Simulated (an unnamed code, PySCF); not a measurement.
Breaking a bond: B2, triplet.

Computed with: UKS-B3LYP/6-31G* = PySCF with unrestricted B3LYP/6-31G*, spherical d; NEVPT4(SD) = FIC NEVPT4(SD) on CASSCF(6,8)/cc-pVDZ, frozen core run with the unnamed code; FCI = full CI/cc-pVDZ, frozen core (unnamed code).

Total energies in hartree (comparable only within one method and basis):

| R / Å | UKS-B3LYP/6-31G* | NEVPT4(SD) | FCI |
|---|---|---|---|
| 1.22 | -49.30618 | -49.13804 | -49.13934 |
| 1.30 | -49.35877 | -49.19778 | -49.19907 |
| 1.38 | -49.39047 | -49.23581 | -49.23709 |
| 1.43 | -49.40248 | -49.25135 | -49.25262 |
| 1.53 | -49.41374 | -49.26872 | -49.26996 |
| 1.58 | -49.41473 | -49.27231 | -49.27354 |
| 1.61 | -49.41425 | -49.27324 | -49.27446 |
| 1.66 | -49.41203 | -49.27314 | -49.27435 |
| 1.73 | -49.40675 | -49.27032 | -49.27151 |
| 1.79 | -49.40229 | -49.26612 | -49.26730 |
| 1.88 | -49.39864 | -49.25789 | -49.25906 |

The scan ran from 1.22 to 6.57 Å; beyond the distances shown full CI changes its symmetry label. The unrestricted determinant behind UKS-B3LYP/6-31G* is spin-contaminated at 1.22 to 1.73 Å (<S²> up to 2.8, against 2.00 for a pure triplet). Also computed but left out beside FCI, since their determinant holds another spin at the minimum (<S²> over 0.7 above the pure value): UHF, UMP2, UCCSD, UCCSD(T), UHF/3-21G, UMP2/3-21G.
